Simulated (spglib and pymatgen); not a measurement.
Space group Pbam (No. 55); a = 7.3267 Å, b = 8.4199 Å, c = 5.6745 Å, α = β = γ = 90.00°

```json
[
 {"atom": "Y", "site": "4g", "symmetry": "..m", "x": "0.3573", "y": "0.3261", "z": "0.0000"},
 {"atom": "Al", "site": "4f", "symmetry": "..2", "x": "0.0000", "y": "0.5000", "z": "0.2496"},
 {"atom": "Ge", "site": "4h", "symmetry": "..m", "x": "0.1202", "y": "0.1443", "z": "0.5000"},
 {"atom": "O", "site": "4g", "symmetry": "..m", "x": "0.3391", "y": "0.0532", "z": "0.0000"},
 {"atom": "O", "site": "4h", "symmetry": "..m", "x": "0.3466", "y": "0.0689", "z": "0.5000"},
 {"atom": "O", "site": "8i", "symmetry": "1", "x": "0.1057", "y": "0.2874", "z": "0.2533"},
 {"atom": "O", "site": "4e", "symmetry": "..2", "x": "0.0000", "y": "0.0000", "z": "0.2852"}
]
```

### Question
Generate every atomic position in the conventional cell.

### Answer
32 atoms, in fractional coordinates:

```csv
atom,x,y,z
Y,0.1427,0.8261,0.0000
Y,0.3573,0.3261,0.0000
Y,0.6427,0.6739,0.0000
Y,0.8573,0.1739,0.0000
Al,0.0000,0.5000,0.2496
Al,0.0000,0.5000,0.7504
Al,0.5000,0.0000,0.2496
Al,0.5000,0.0000,0.7504
Ge,0.1202,0.1443,0.5000
Ge,0.3798,0.6443,0.5000
Ge,0.6202,0.3557,0.5000
Ge,0.8798,0.8557,0.5000
O,0.1609,0.5532,0.0000
O,0.3391,0.0532,0.0000
O,0.6609,0.9468,0.0000
O,0.8391,0.4468,0.0000
O,0.1534,0.5689,0.5000
O,0.3466,0.0689,0.5000
O,0.6534,0.9311,0.5000
O,0.8466,0.4311,0.5000
O,0.1057,0.2874,0.2533
O,0.1057,0.2874,0.7467
O,0.3943,0.7874,0.2533
O,0.3943,0.7874,0.7467
O,0.6057,0.2126,0.2533
O,0.6057,0.2126,0.7467
O,0.8943,0.7126,0.2533
O,0.8943,0.7126,0.7467
O,0.0000,0.0000,0.2852
O,0.0000,0.0000,0.7148
O,0.5000,0.5000,0.2852
O,0.5000,0.5000,0.7148
```

The structure is the DFT-relaxed one (GGA, GGA+U or r2SCAN) of Materials Project entry mp-540905. Worked out with spglib and pymatgen to 0.01 Å.
